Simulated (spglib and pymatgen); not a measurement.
Simulated powder pattern, Cu Kα1, λ = 1.54056 Å (kinematic, ideal powder, no thermal factors, no anomalous dispersion; the 14 strongest lines at most, above 1 %, up to 2θ = 90°):

```json
[
 {"2θ (°)": "24.15", "I/Imax (%)": "34"},
 {"2θ (°)": "24.58", "I/Imax (%)": "8.4"},
 {"2θ (°)": "27.44", "I/Imax (%)": "21"},
 {"2θ (°)": "32.34", "I/Imax (%)": "100"},
 {"2θ (°)": "36.58", "I/Imax (%)": "13"},
 {"2θ (°)": "40.77", "I/Imax (%)": "69"},
 {"2θ (°)": "49.62", "I/Imax (%)": "25"},
 {"2θ (°)": "57.68", "I/Imax (%)": "22"},
 {"2θ (°)": "60.35", "I/Imax (%)": "12"},
 {"2θ (°)": "63.44", "I/Imax (%)": "16"},
 {"2θ (°)": "67.69", "I/Imax (%)": "12"},
 {"2θ (°)": "70.26", "I/Imax (%)": "11"},
 {"2θ (°)": "72.68", "I/Imax (%)": "11"},
 {"2θ (°)": "73.02", "I/Imax (%)": "12"}
]
```

Problem. Which structure gives this pattern?
A. Yb4(FeB2)3, R-3m, hexagonal axes (No. 166), a = b = 5.5319 Å, c = 22.0891 Å, α = β = 90.00°, γ = 120.00°
B. Yb(FeGe)2, I4/mmm (No. 139), a = b = 3.8913 Å, c = 10.7067 Å, α = β = γ = 90.00°
C. Yb(Al2Fe)4, I4/mmm (No. 139), a = b = 8.6719 Å, c = 5.0307 Å, α = β = γ = 90.00°
D. Yb(FeSi)2, I4/mmm (No. 139), a = b = 3.9793 Å, c = 9.4855 Å, α = β = γ = 90.00°

Solution. A, Yb4(FeB2)3, R-3m, hexagonal axes (No. 166), a = b = 5.5319 Å, c = 22.0891 Å, α = β = 90.00°, γ = 120.00°

Other candidates: Yb(Al2Fe)4, DFT-relaxed, Materials Project mp-1104202; Yb(FeSi)2, DFT-relaxed, Materials Project mp-2866; Yb(FeGe)2, DFT-relaxed, Materials Project mp-20510.

The structure is the DFT-relaxed one (GGA, GGA+U or r2SCAN) of Materials Project entry mp-1104794. (spglib and pymatgen; tolerance 0.01 Å.)
